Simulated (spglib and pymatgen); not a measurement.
## Sc2(SO4)3 structure problem

The cell below is in an arbitrary setting: basis, origin, orientation and order of atoms are not standard.

```cif
data_O24S6Sc4
_chemical_formula_sum 'O24 S6 Sc4'
_space_group_name_H-M_alt 'P 1'
_space_group_IT_number 1
_cell_length_a 15.93505
_cell_length_b 15.93505
_cell_length_c 9.09652
_cell_angle_alpha 151.150
_cell_angle_beta 28.850
_cell_angle_gamma 148.023
loop_
_space_group_symop_operation_xyz
  'x, y, z'
loop_
_atom_site_label
_atom_site_type_symbol
_atom_site_fract_x
_atom_site_fract_y
_atom_site_fract_z
_atom_site_occupancy
O1 O 0.17560 0.45012 0.79131 1
O2 O 0.98259 0.26070 0.98103 1
O3 O 0.48259 0.91057 0.78077 1
O4 O 0.67560 0.09670 0.58447 1
O5 O 0.24779 0.52590 0.48103 1
O6 O 0.27028 0.88808 0.60841 1
O7 O 0.41179 0.83289 0.08447 1
O8 O 0.19260 0.19866 0.06747 1
O9 O 0.12041 0.12288 0.37775 1
O10 O 0.88561 0.73821 0.07801 1
O11 O 0.55837 0.59670 0.31893 1
O12 O 0.09792 0.76070 0.25037 1
O13 O 0.80983 0.05208 0.53985 1
O14 O 0.69260 0.55208 0.27431 1
O15 O 0.77028 0.62288 0.57801 1
O16 O 0.59792 0.02590 0.28077 1
O17 O 0.95641 0.81589 0.77431 1
O18 O 0.91179 0.95012 0.81893 1
O19 O 0.05837 0.33289 0.29131 1
O20 O 0.38561 0.38808 0.87775 1
O21 O 0.30983 0.31589 0.56747 1
O22 O 0.45641 0.69866 0.03985 1
O23 O 0.62041 0.23821 0.10841 1
O24 O 0.74779 0.41057 0.75037 1
S1 S 0.14755 0.28783 0.67939 1
S2 S 0.93410 0.78783 0.60628 1
S3 S 0.72066 0.57439 0.10628 1
S4 S 0.22066 0.36094 0.17939 1
S5 S 0.64755 0.07439 0.75250 1
S6 S 0.43410 0.86094 0.25250 1
Sc1 Sc 0.53999 0.46850 0.57350 1
Sc2 Sc 0.82821 0.18028 0.28528 1
Sc3 Sc 0.32821 0.68028 0.78528 1
Sc4 Sc 0.03999 0.96850 0.07350 1
```

Q: Reduce this cell to its standard setting and name the space group.

A: Trigonal, point group -3m, Pearson symbol hR34; the primitive cell holds 34 atoms. Sites, in one of the equivalent choices of origin:

Space group R-3c, hexagonal axes (No. 167); a = 8.778 Å, b = 8.778 Å, c = 22.661 Å, α = 90.00°, β = 90.00°, γ = 120.00°

```
atom  site  symmetry       x       y       z
----  ----  --------  ------  ------  ------
Sc     12c        3.  0.0000  0.0000  0.1441
S      18e        .2  0.2866  0.2866  0.7500
O      36f         1  0.0299  0.2063  0.1978
O      36f         1  0.2065  0.1782  0.0920
```

The structure is the DFT-relaxed one (GGA, GGA+U or r2SCAN) of Materials Project entry mp-16800. Worked out with spglib and pymatgen to 0.01 Å.
